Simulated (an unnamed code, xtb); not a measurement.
Bond length: GFN2-xTB against PBE0 for 9 species with F–Ge bonds (Å; each level at its own relaxed geometries; xtb for GFN2-xTB; the unnamed code for the rest; where no basis is named, def2-TZVP; DFT functionals carry a dispersion term only where D3 is named).

| species | quantity | GFN2-xTB | PBE0 | GFN2-xTB − PBE0 |
|---|---|---|---|---|
| GeF(OH)3, singlet | mean F–Ge bond | 1.743 | 1.730 | +0.013 |
| GeFCl3, singlet | mean F–Ge bond | 1.777 | 1.711 | +0.066 |
| GeF2(CH3)2, singlet | mean F–Ge bond | 1.760 | 1.737 | +0.023 |
| [F3Ge]+, singlet | mean F–Ge bond | 1.682 | 1.649 | +0.033 |
| GeF2(OH)2, singlet | mean F–Ge bond | 1.716 | 1.716 | 0.000 |
| GeF3(CH3), singlet | mean F–Ge bond | 1.721 | 1.714 | +0.007 |
| GeF(CH3)3, singlet | mean F–Ge bond | 1.785 | 1.759 | +0.026 |
| GeF4, singlet | mean F–Ge bond | 1.673 | 1.692 | -0.019 |
| GeF2Cl2, singlet | mean F–Ge bond | 1.743 | 1.705 | +0.038 |

Over these rows GFN2-xTB lies above PBE0 in 7 and below it in 1. Mean signed difference +0.021 Å (median +0.023), mean absolute 0.025 Å. Range: -0.019 (GeF4, singlet) to +0.066 (GeFCl3, singlet); nearest: GeF2(OH)2, singlet.

PBE0 is itself an approximate functional, so these are differences between two approximations. How the rows were picked: each rests on the lowest structure that PBE0 found for a species, here main-group singlets alone whose bonds of this kind lie within 0.06 Å of each other, and only if it has the bonds drawn (isomer and cluster sets apart). 9 such values of this class stand on points that pass the checks (modes over 15 cm⁻¹, clear bonding, no singlet with degenerate open orbitals and, where defined, T1 under 0.022 for singlets or 0.03 for open shells and <S²> within 0.1 of the pure value); species with a large T1 in CCSD(T) are not taken. For 9 of them GFN2-xTB reaches like points (same bonds, angles within 12°, torsions within 30°, angle sums at three-coordinate atoms within 8°) that pass too. All of them are shown. Differences are taken before rounding.
